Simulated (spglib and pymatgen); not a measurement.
## Nb3Au2 in I4/mmm

Space group I4/mmm (No. 139); a = b = 3.4156 Å, c = 15.3218 Å, α = β = γ = 90.00°

```tsv
atom	site	symmetry	x	y	z
Nb	2a	4/mmm	0.0000	0.0000	0.0000
Nb	4e	4mm	0.0000	0.0000	0.3992
Au	4e	4mm	0.0000	0.0000	0.1998
```

Do the factor-group analysis of the Γ-point phonons.

Point group 4/mmm, 5 atoms in the primitive cell, 15 modes. Γ = 2A1g + 2Eg + 3A2u + 3Eu. Acoustic: A2u + Eu. IR active: 2A2u + 2Eu. Raman active: 2A1g + 2Eg. Silent: none. (Labels as in phonopy's character tables, standard setting.)

Coordinates from mp-2123 of the Materials Project (computed, not measured). (spglib and pymatgen; tolerance 0.01 Å.)
